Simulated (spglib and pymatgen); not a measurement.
## HgTeO3 in P-1

Space group P-1 (No. 2); a = 6.1979 Å, b = 7.4151 Å, c = 7.5221 Å, α = 93.15°, β = 113.76°, γ = 92.41°

```csv
atom,site,symmetry,x,y,z
Hg,2i,1,0.9537,0.2798,0.1539
Hg,2i,1,0.4358,0.0596,0.2314
Te,2i,1,0.4761,0.5220,0.2432
Te,2i,1,0.0039,0.8449,0.3253
O,2i,1,0.7450,0.5440,0.0123
O,2i,1,0.2709,0.4416,0.3565
O,2i,1,0.6414,0.3037,0.2805
O,2i,1,0.2217,0.8183,0.1955
O,2i,1,0.2005,0.0131,0.8628
O,2i,1,0.2013,0.0437,0.4816
```

Q: List all atoms of the conventional cell.

A: 20 atoms, in fractional coordinates:

| atom | x | y | z |
|---|---|---|---|
| Hg | 0.0463 | 0.7202 | 0.8461 |
| Hg | 0.9537 | 0.2798 | 0.1539 |
| Hg | 0.4358 | 0.0596 | 0.2314 |
| Hg | 0.5642 | 0.9404 | 0.7686 |
| Te | 0.4761 | 0.5220 | 0.2432 |
| Te | 0.5239 | 0.4780 | 0.7568 |
| Te | 0.0039 | 0.8449 | 0.3253 |
| Te | 0.9961 | 0.1551 | 0.6747 |
| O | 0.2550 | 0.4560 | 0.9877 |
| O | 0.7450 | 0.5440 | 0.0123 |
| O | 0.2709 | 0.4416 | 0.3565 |
| O | 0.7291 | 0.5584 | 0.6435 |
| O | 0.3586 | 0.6963 | 0.7195 |
| O | 0.6414 | 0.3037 | 0.2805 |
| O | 0.2217 | 0.8183 | 0.1955 |
| O | 0.7783 | 0.1817 | 0.8045 |
| O | 0.2005 | 0.0131 | 0.8628 |
| O | 0.7995 | 0.9869 | 0.1372 |
| O | 0.2013 | 0.0437 | 0.4816 |
| O | 0.7987 | 0.9563 | 0.5184 |

The structure is the DFT-relaxed one (GGA, GGA+U or r2SCAN) of Materials Project entry mp-28318. (spglib and pymatgen; tolerance 0.01 Å.)
